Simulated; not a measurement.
**Unnamed-code run on CdF2 (Fm-3m, 3 atoms in the cell): self-consistent single point**

Method of the run: PBE, PAW files (plane waves; the unnamed code).

This input was run:

Input for the unnamed code:
```yaml
# CdF2
crystal:
  lattice:
    - [0.000000, 2.705921, 2.705921]
    - [2.705921, 0.000000, 2.705921]
    - [2.705921, 2.705921, 0.000000]
  atoms:
    - { symbol: Cd, position: [0.000000, 0.000000, 0.000000] }
    - { symbol: F, position: [0.250000, 0.250000, 0.250000] }
    - { symbol: F, position: [0.750000, 0.750000, 0.750000] }
basis:
  ecutwfc: 420.0 eV
kpoints:
  mp_grid:
    grid: [7, 7, 7]
hamiltonian:
  xc: pbe
  pseudopotentials:
    paw: { folder: ./paw }
    kind: paw
scf:
  occupations:
    method: fermi_dirac
    width: 0.05 eV
output:
  forces: true
  eigenvalues: true
  stress: true
```

The program printed (abridged):

```
WARN dft: RAYON_NUM_THREADS=1 ignored (pool sized by the plan → 1); use --threads N
Pseudopotentials: kind: paw
Pseudopotential: Cd, paw, valence charge 20
Pseudopotential: F, paw, valence charge 7
Crystal: 3 atoms, lattice volume = 39.626 Å³
Basis set: ecut = 420 eV, 749 PW (Γ), exchange–correlation on 54×54×54 points (8 copies of the dense FFT grid, shifted against one another)
Bands: 21, of which v1, the nominal top of the filled ones, is band 17 counted from 1 (16 counted from 0)
Symmetry: 48 space group operations
Space group: Fm-3m (ITA 225), of the structure as read, at distance tolerance 3.4e-5 Å
k-points: 20 of 343
Initial density: superposition of atomic densities (chi_scale 0.1, normalization cell, long waves kept (reshape's long-wave potential 0.00 eV rms))
Initial wavefunctions: pseudopotential atomic-orbital guess
Eigensolver: davidson
Functional: x = pbe(κ = 0.804, μ = 0.2195149727645171), c = pbe(β = 0.06672455060314922)
SCF iter   1: F=—  HF=-9877.444121 eV  |F-HF|=—  |Δ(HF+E_count)|=         —  Δρ=2.13e-1  dr2=1.57e1  ethr=3.10e-3  ⟨swp⟩=5.4  Hψ=1803  notcnv=0
all-band conjugate gradients solve this SCF's bands
preconditioner: auto → none
SCF iter   2: F=—  HF=-9873.593403 eV  |F-HF|=—  |Δ(HF+E_count)|=    3.85e0  Δρ=1.36e-1  dr2=4.54e0  ethr=3.10e-3  ⟨swp⟩=4.0  Hψ=1232  notcnv=0
SCF iter   3: F=—  HF=-9872.218633 eV  |F-HF|=—  |Δ(HF+E_count)|=    1.37e0  Δρ=2.08e-2  dr2=8.04e-2  ethr=3.10e-3  ⟨swp⟩=3.0  Hψ=961  notcnv=0
SCF iter   4: F=—  HF=-9872.225082 eV  |F-HF|=—  |Δ(HF+E_count)|=   6.45e-3  Δρ=6.09e-3  dr2=4.72e-3  ethr=2.37e-4  ⟨swp⟩=3.0  Hψ=949  notcnv=0
SCF iter   5: F=—  HF=-9872.228854 eV  |F-HF|=—  |Δ(HF+E_count)|=   3.77e-3  Δρ=6.14e-4  dr2=1.15e-4  ethr=1.39e-5  ⟨swp⟩=2.0  Hψ=797  notcnv=0
SCF iter   6: F=—  HF=-9872.228921 eV  |F-HF|=—  |Δ(HF+E_count)|=   6.74e-5  Δρ=4.21e-4  dr2=5.29e-5  ethr=3.37e-7  ⟨swp⟩=2.0  Hψ=760  notcnv=0
SCF iter   7: F=—  HF=-9872.229047 eV  |F-HF|=—  |Δ(HF+E_count)|=   1.26e-4  Δρ=1.03e-4  dr2=3.32e-6  ethr=1.55e-7  ⟨swp⟩=2.9  Hψ=693  notcnv=0
SCF iter   8: F=-9872.229046 eV  HF=-9872.229046 eV  |F-HF|=4.93e-8  |Δ(HF+E_count)|=   9.38e-7  Δρ=1.52e-5  dr2=7.18e-8  ethr=2.94e-10  ⟨swp⟩=3.2  Hψ=1811  notcnv=0
SCF 1 converged in 8 iterations: F = -9872.229046 eV  dr2 = 7.18e-8
SCF converged after 8 iterations
Free energy (F): -9872.229046 eV
Harris-Foulkes:  -9872.229046 eV  (|F-HF|=4.93e-8)
Internal energy: -9872.229046 eV  (E = F + TS)
E sigma→0 (E₀):  -9872.229046 eV
Fermi energy:    7.828979 eV
--- Per-component energies (eV) ---
  E_band       = -487.480142
  E_kinetic    = 835.776516
  E_local      = -4293.311385  (includes V_loc(G=0)·N_el)
  E_nonlocal   = 298.542253
  E_hartree    = 1885.914877
  E_xc         = -309.547416
  E_vxc        = -392.227048  (∫ρ·V_xc dr)
  E_paw        = -4512.463190  (= ΣΔE_a)
  E_vpaw       = -708.106500  (= ΣTr[D̂ρ^β])
  E_aug_tail   = 0.002006  (compensation charges beyond the density's cutoff)
  E_ewald      = -3777.142707
  E_smearing   = -0.000000  (= −TS)
  E_closure    = 0.000000  (closes the sum)
  Σ components = -9872.229046   (vs F -9872.229046, Δ=0.00e0)
--- Forces (eV/Å), atoms counted from 1 ---
  atom   1  Cd    -0.00000000     0.00000000     0.00000000
   [... zero for the other atoms too ...]
  max |Σ_I F_I| component: 8.10e-18 eV/Å
--- Stress (GPa, compression-positive) ---
        3.941360      -0.000000      -0.000000
        0.000000       3.941360      -0.000000
       -0.000000      -0.000000       3.941360
  P = ⅓ Tr σ = 3.9414 GPa (39.414 kbar)
  The stress holds the Pulay correction. Without it, at fixed plane waves, as pw.x and ABINIT print it: P = 3.5549 GPa
--- Band table (eV; the first three rows and the last of 20) ---
  k-point 0: bands = ["-92.1858", "-53.2857", "-53.2857", "-53.2857", "-14.4935", "-13.4300", "0.6615", "0.6615", "0.6615", "1.8102", "1.8102", "5.2865", "5.2865", "5.2865", "5.7173", "5.7173", "5.7173", "9.2815", "18.8711", "18.8711", "18.8711"]
  k-point 1: bands = ["-92.1858", "-53.2862", "-53.2858", "-53.2858", "-14.4313", "-13.4848", "0.7341", "0.7341", "0.8679", "1.7898", "1.7898", "4.7115", "5.1482", "5.1482", "5.5703", "5.7370", "5.7370", "10.0101", "17.9958", "19.1615", "19.1615"]
  k-point 2: bands = ["-92.1857", "-53.2871", "-53.2860", "-53.2860", "-14.2671", "-13.6294", "0.8855", "0.8855", "1.4000", "1.7874", "1.7874", "3.9250", "4.8061", "4.8061", "4.9238", "5.7844", "5.7844", "11.5504", "16.6736", "19.8717", "19.8717"]
  k-point 19: bands = ["-92.1857", "-53.2874", "-53.2872", "-53.2865", "-13.9306", "-13.9050", "1.1793", "1.4858", "1.6296", "1.7573", "1.7917", "2.8180", "3.7386", "4.4343", "4.9599", "5.7048", "6.1720", "14.1186", "17.2216", "17.4977", "19.0490"]
```

The run converged in 8 iterations.

The starting cell comes from a database of computed structures (which also holds hypothetical and non-ambient phases and stackings), without a prior relaxation at this level. Its lattice was rescaled by a random factor within 2.5 % of one. With a pressure of about 4 GPa the cell is away from its equilibrium volume at this level. The unnamed code's pressure includes its estimate of the finite-basis (Pulay) stress.
